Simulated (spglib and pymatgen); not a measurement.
Space group Cmcm (No. 63); a = 4.420 Å, b = 11.195 Å, c = 8.364 Å, α = 90.00°, β = 90.00°, γ = 90.00°

```json
[
 {"atom": "Sr", "site": "4c", "symmetry": "m2m", "x": "0.0000", "y": "0.5650", "z": "0.2500"},
 {"atom": "Tl", "site": "8f", "symmetry": "m..", "x": "0.0000", "y": "0.1461", "z": "0.5511"},
 {"atom": "Pt", "site": "4c", "symmetry": "m2m", "x": "0.0000", "y": "0.2787", "z": "0.2500"}
]
```

All Tl atoms are moved by 0.15 Å along [110], the rest is kept.

Q: Give the symmetry of the changed crystal and its independent sites.

A: Monoclinic, point group m (order 2, from 8), Pearson symbol mP8. Sites in one of the equivalent settings:

Space group Pm (No. 6); a = 4.420 Å, b = 8.364 Å, c = 6.018 Å, α = γ = 90.00°, β = 111.54°

```
atom  site  symmetry       x       y       z
----  ----  --------  ------  ------  ------
Sr      1b         m  0.4350  0.5000  0.8699
Sr      1a         m  0.5650  0.0000  0.1301
Tl      2c         1  0.1461  0.3011  0.3171
Tl      2c         1  0.8539  0.1989  0.7327
Pt      1b         m  0.7213  0.5000  0.4426
Pt      1a         m  0.2787  0.0000  0.5574
```

The structure is the DFT-relaxed one (GGA, GGA+U or r2SCAN) of Materials Project entry mp-1206544. Worked out with spglib and pymatgen to 0.01 Å.
